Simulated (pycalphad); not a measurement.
Source of the numbers: pycalphad with the COST 507 light-alloy database (1999); pressure 1 atm. The data set is of 1999 and partly superseded. Diffusion is slow at the low end, where real alloys seldom reach equilibrium.

Molar enthalpy of Al-11.51Fe-0.88Mn (at.%) in equilibrium (SER reference):

```tsv
T (K)	H (kJ/mol)	phases
1850	49.72	LIQUID
1770	47.04	LIQUID
1690	44.38	LIQUID
1610	41.73	LIQUID
1530	39.10	LIQUID
1450	36.48	LIQUID
1370	33.87	LIQUID
1330	32.58	LIQUID
1290	28.02	LIQUID + AL13FE4
1210	21.64	LIQUID + AL13FE4
1130	17.08	LIQUID + AL13FE4
1050	13.33	LIQUID + AL13FE4
970	10.04	LIQUID + AL13FE4
890	1.67	AL13FE4 + FCC_A1
850	0.36	AL13FE4 + FCC_A1
810	-0.92	AL13FE4 + FCC_A1
730	-3.37	AL13FE4 + FCC_A1
650	-5.76	AL13FE4 + FCC_A1 + AL6MN
570	-8.08	AL13FE4 + FCC_A1 + AL6MN
```

Cooling from 1330 K to 890 K, across the freezing range, releases 30.9 kJ/mol, or 1010 J/g. The slope is 32 J/(mol K) in the liquid and 33 J/(mol K) just below the solidus, where it includes any heat of precipitation. Liquidus 1326 K, solidus 927 K. Changes were sought between steps of 40 K, so a narrower field can be missed.

Database names, with the compositions (at.%) that they take in these runs: AL13FE4: Al 76 Fe 22-24 Mn 0-2; AL6MN: Al 86 Fe 9 Mn 4. FCC_A1 is fcc.
